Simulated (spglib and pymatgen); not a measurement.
Total pair distribution g(r) of the ideal crystal, all pairs weighted alike, broadened by a Gaussian of σ = 0.08 Å:

```tsv
r (Å)	g(r)
1.5	0.00
1.6	0.03
1.7	0.59
1.8	2.94
1.9	3.08
2.0	0.68
2.1	0.03
2.2	0.00
2.3	0.00
2.4	0.07
2.5	1.07
2.6	3.54
2.7	2.88
2.8	1.14
2.9	0.51
3.0	0.70
3.1	0.40
3.2	0.07
3.3	0.34
3.4	1.29
3.5	1.35
3.6	1.14
3.7	1.35
3.8	0.86
3.9	0.87
4.0	0.40
4.1	0.26
4.2	0.83
4.3	1.10
4.4	1.50
4.5	1.50
4.6	1.04
4.7	1.26
4.8	1.58
4.9	1.16
5.0	0.97
5.1	1.47
5.2	1.73
5.3	1.24
5.4	0.34
5.5	0.36
5.6	0.99
5.7	0.87
5.8	0.54
5.9	0.79
6.0	0.73
```

Q: Which structure gives this pair distribution?
A) NiF3, R-3c, hexagonal axes (No. 167), a = b = 4.7667 Å, c = 12.9069 Å, α = β = 90.00°, γ = 120.00°
B) FeNi3, I4/mmm (No. 139), a = b = 3.5340 Å, c = 7.0792 Å, α = β = γ = 90.00°
C) PbF2, Aea2 (No. 41), a = 6.0241 Å, b = 6.0041 Å, c = 6.0226 Å, α = β = γ = 90.00°
D) NiIr3, I4/mmm (No. 139), a = b = 3.7619 Å, c = 7.6028 Å, α = β = γ = 90.00°

A: A, NiF3, R-3c, hexagonal axes (No. 167), a = b = 4.7667 Å, c = 12.9069 Å, α = β = 90.00°, γ = 120.00°

Other candidates: FeNi3, DFT-relaxed, Materials Project mp-1007855; NiIr3, DFT-relaxed, Materials Project mp-1186350; PbF2, DFT-relaxed, Materials Project mp-685150.

Structure: Materials Project mp-561428, relaxed with DFT. (spglib and pymatgen; tolerance 0.01 Å.)
